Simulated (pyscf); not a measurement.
**`[CH3][C]([CH3])([CH3])[O][Ti]([OH])([OH])[OH]`, singlet**

Gas-phase minimum from PySCF at ωB97X-D3(BJ)/def2-SVP, one conformer. 

```xyz
21

C      1.8386     1.0292     0.9639
C      0.4013     0.6024     1.2589
C     -0.4140     1.7583     1.8441
C      0.3582    -0.6159     2.1840
O     -0.1897     0.2297     0.0165
Ti    -1.7227    -0.3942    -0.6027
O     -1.4093    -1.9709    -1.4059
O     -2.4625     0.7663    -1.7463
O     -2.8663    -0.6138     0.7688
H      1.8460     1.8735     0.2575
H      2.3942     0.1943     0.5106
H      2.3536     1.3372     1.8875
H     -1.4553     1.4343     1.9970
H     -0.4090     2.6160     1.1531
H     -0.0022     2.0854     2.8116
H      0.9053    -1.4551     1.7275
H      0.8140    -0.3871     3.1602
H     -0.6866    -0.9248     2.3440
H     -2.0400    -2.5138    -1.8892
H     -2.1171     1.5693    -2.1473
H     -3.6632    -0.1175     0.9796
```
Charge 0, spin multiplicity 1.

Bonded distances (Å): C1–C2 1.528, C1–H10 1.101, C1–H11 1.101, C1–H12 1.101, C2–C3 1.531, C2–C4 1.530, C2–O5 1.425, C3–H13 1.101, C3–H14 1.101, C3–H15 1.101, C4–H16 1.101, C4–H17 1.101, C4–H18 1.101, O5–Ti6 1.767 (the first ones only). Bond angles (°): C2–C1–H10 110.1, C2–C1–H11 110.0, C2–C1–H12 110.9, H10–C1–H11 108.3, H10–C1–H12 108.7, H11–C1–H12 108.8, C1–C2–C3 111.3, C1–C2–C4 111.4, C1–C2–O5 107.1, C3–C2–C4 110.8, C3–C2–O5 108.1, C4–C2–O5 107.9, C2–C3–H13 109.5, C2–C3–H14 110.2 (the first ones only).

Properties at ωB97X-D3(BJ)/def2-SVP:

```yaml
harmonic_wavenumbers_unscaled: 17, 49, 89, 138, 171, 179, 201, 205, 223, 230, 236, 283, 293, 297, 327, 353, 386, 442, 447, 472, 482, 488, 649, 753, 784, 799, 830, 933, 940, 961, 1046, 1053, 1068, 1244, 1282, 1290, 1398, 1401, 1416, 1452, 1468, 1469, 1482, 1483, 1504, 3063, 3065, 3071, 3163, 3165, 3167, 3170, 3172, 3174, 3942, 3948, 3955 cm⁻¹
zero_point_energy: 104.0 kcal/mol
rotational_symmetry_number: 1
Entropy of this conformer at 298 K and 1 atm, rigid rotor and harmonic oscillator, modes under 100 cm⁻¹ raised to 100: 471.8 J/(mol K)
dipole_moment: 2.00 D
```

Single-point totals, which compare only within one level:

```tsv
level	total energy (hartree)
ωB97X-D3(BJ)/def2-TZVP	-1310.55566
PBE/def2-TZVP	-1309.69157
r²SCAN/def2-TZVP	-1310.17971
B3LYP-D3(BJ)/def2-TZVP	-1310.49852
PBE0-D3(BJ)/def2-TZVP	-1309.73156
M06-2X/def2-TZVP	-1310.19112
ωB97M-D3(BJ)/def2-TZVP	-1310.56935
```

The lowest mode is so soft that the shape along it may change with the basis. Soft torsions are taken as harmonic, which can shift the entropy by several J/(mol K).
